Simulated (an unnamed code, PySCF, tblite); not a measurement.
Breaking a bond: Be2, singlet. Each curve is given relative to its own lowest point near equilibrium.

```
R / Å     A     B     C     D
-----  ----  ----  ----  ----
1.89    5.9  55.8  67.4  68.7
2.04    0.0  25.0  29.1  30.6
2.13    1.2  15.4  16.1  17.2
2.25    6.1  11.3   6.3   6.6
2.38   13.4   4.8   1.5   1.4
2.43   16.3   3.4   0.7   0.5
2.52   20.6   1.8   0.0   0.0
2.61   24.2   0.7   0.0   0.5
2.65   25.8   0.4   0.1   0.9
2.76   30.0   0.0   0.6   2.5
2.91   34.0   0.4   1.2   5.1
3.12   36.8   2.0   1.5   8.6
3.42   37.8   5.0   1.2  12.5
3.75   37.4   7.9   0.5  15.5
4.17   36.9  10.2  -0.2  17.7
4.51   37.1  11.6  -0.3  18.7
5.03   37.9  12.9  -0.2  19.6
5.50   38.4  13.5   0.0  20.0
6.23   38.9  14.0   0.2  20.2
6.84   39.1  14.3   0.3  20.3
7.52   39.2  14.3   0.3  20.3
```

Energies in kJ/mol.

Task: Assign the columns to these levels of theory: GFN2-xTB, 300 K electronic temperature in tblite; FIC MRCISD+Q on CASSCF(4,8)/cc-pVDZ, frozen core (unnamed code); restricted B3LYP/6-31G*, spherical d (PySCF); unrestricted M06-2X/6-31G*, spherical d run with PySCF.

Result: A is GFN2-xTB; B is UKS-M06-2X/6-31G*; C is MRCISD+Q; D is RKS-B3LYP/6-31G*.

The unrestricted solution behind UKS-M06-2X/6-31G* changes between 2.13 and 2.25 Å, which can leave a kink. The unrestricted determinant behind UKS-M06-2X/6-31G* is spin-contaminated at 1.89 to 2.13 Å (<S²> up to 0.7, against 0.00 for a pure singlet).
